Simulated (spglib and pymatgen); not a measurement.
Input:

```
CELL_PARAMETERS angstrom
     12.00549     0.00000     0.00000
      0.00000     3.89239     0.00000
      0.00000     0.00000    13.88428
ATOMIC_POSITIONS crystal
  In 0.06218 0.25000 0.88782
  In 0.93782 0.75000 0.11218
  In 0.43782 0.75000 0.38782
  In 0.56218 0.25000 0.61218
  In 0.58448 0.25000 0.09842
  In 0.41552 0.75000 0.90158
  In 0.91552 0.75000 0.59842
  In 0.08448 0.25000 0.40158
  Pb 0.74576 0.25000 0.83709
  Pb 0.25424 0.75000 0.16291
  Pb 0.75424 0.75000 0.33709
  Pb 0.24576 0.25000 0.66291
  S  0.59214 0.25000 0.42801
  S  0.40786 0.75000 0.57199
  S  0.90786 0.75000 0.92801
  S  0.09214 0.25000 0.07199
  S  0.95426 0.25000 0.71981
  S  0.04574 0.75000 0.28019
  S  0.54574 0.75000 0.21981
  S  0.45426 0.25000 0.78019
  S  0.80035 0.25000 0.16447
  S  0.19965 0.75000 0.83553
  S  0.69965 0.75000 0.66447
  S  0.30035 0.25000 0.33553
  S  0.87901 0.25000 0.46993
  S  0.12099 0.75000 0.53007
  S  0.62099 0.75000 0.96993
  S  0.37901 0.25000 0.03007
```

Task: Reduce this cell to its standard setting and name the space group.

Result: Orthorhombic, point group mmm, Pearson symbol oP28; the primitive cell holds 28 atoms. Sites, in one of the equivalent choices of origin:

Space group Pnma (No. 62); a = 12.005 Å, b = 3.892 Å, c = 13.884 Å, α = 90.00°, β = 90.00°, γ = 90.00°

```
atom  site  symmetry       x       y       z
----  ----  --------  ------  ------  ------
In      4c       .m.  0.0622  0.2500  0.8878
In      4c       .m.  0.0845  0.2500  0.4016
Pb      4c       .m.  0.2458  0.2500  0.6629
S       4c       .m.  0.0921  0.2500  0.0720
S       4c       .m.  0.0457  0.7500  0.2802
S       4c       .m.  0.3003  0.2500  0.3355
S       4c       .m.  0.3790  0.2500  0.0301
```

Structure: Materials Project mp-619279, relaxed with DFT. By spglib and pymatgen, symprec 0.01 Å.
